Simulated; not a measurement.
DFT, PBE, plane waves, the program's default PAW files: La2GeI2, long cell, atoms displaced (from the phase in space group 164, mp-570597) (Ge2I4La4), 10 atoms. Basis and mesh were picked for this test and aren't claimed converged.

```yaml
cell: 4.50, 4.50, 23.62 Å; 90, 90, 120°
distance_to_the_nearest_atom: 3.04 to 3.34 Å
task: single point
k mesh: 6×6×1
hamiltonian.xc: pbe
kind_of_files: paw
scf.occupations.method: fermi_dirac
scf.occupations.width: 0.05 eV
output.forces: true
binding of workers (--pin): off
k-point pools (--kpoint-pools): 1
memory maximum (--max-ram): 8GiB
accuracy: medium (default)
basis.precision: auto (default)
basis.xc_grid: 2 (default)
scf.mixing.algorithm: auto (default)
scf.mixing.preconditioner: auto (default)
scf.convergence.dr2_threshold: 4.15071e-07 (default)
scf.lower_state_search: light (default)
k-points after symmetry: 20
bands_at_the_start: 80
electrons: 140
plane waves at Γ: 8173
cutoff (eV): 420
FFT grid: 32×32×160
symmetry_operations: 1
```

One run each.

All on 4 threads. Base settings, kept where nothing else is said: scf.eigensolver.kind = auto (default), scf.eigensolver.mixed_precision = false (default), scf.eigensolver.cushion = auto (default), scf.eigensolver.full_accuracy = false (default), scf.algorithm = auto (default) (scf.eigensolver.max_subspace_factor, scf.eigensolver.real_solve not set). The settings tried:
- scf.eigensolver.kind = davidson, scf.eigensolver.max_subspace_factor = 2
- the base settings
- scf.eigensolver.full_accuracy = true
- scf.eigensolver.kind = davidson, scf.eigensolver.mixed_precision = true
- scf.eigensolver.mixed_precision = true
- scf.algorithm = direct_min
- scf.eigensolver.kind = davidson
- scf.eigensolver.real_solve = false
- scf.eigensolver.kind = davidson, scf.eigensolver.cushion = true
- scf.algorithm = density_mixing
- scf.eigensolver.kind = davidson, scf.eigensolver.max_subspace_factor = 6

Name the extremes by applications of H to a band: fewest, most, and any that don't converge.

Fewest applications of H to a band, with those close behind: scf.eigensolver.real_solve = false (32732); the base settings (32826); scf.algorithm = density_mixing (32826). Most among those that reach the base run's result: scf.algorithm = direct_min (144173). All converged.

```
setting                                                                   applications of H to a band  SCF iterations (all cycles of the run, searches included)        end
------------------------------------------------------------------------  ---------------------------  ---------------------------------------------------------  ---------
scf.eigensolver.real_solve = false                                                              32732                                                          9  converged
the base settings                                                                               32826                                                          9  converged
scf.algorithm = density_mixing                                                                  32826                                                          9  converged
scf.eigensolver.kind = davidson, scf.eigensolver.mixed_precision = true                         49274                                                          9  converged
scf.eigensolver.mixed_precision = true                                                          49274                                                          9  converged
scf.eigensolver.kind = davidson, scf.eigensolver.max_subspace_factor = 6                        51994                                                         10  converged
scf.eigensolver.kind = davidson                                                                 52905                                                         10  converged
scf.eigensolver.kind = davidson, scf.eigensolver.cushion = true                                 54727                                                         10  converged
scf.eigensolver.kind = davidson, scf.eigensolver.max_subspace_factor = 2                        63357                                                         10  converged
scf.eigensolver.full_accuracy = true                                                            87692                                                          9  converged
scf.algorithm = direct_min                                                                     144173                                                          9  converged
```

An iteration's cost differs between solvers, so these counts don't give the time.

Keys are those of the program.
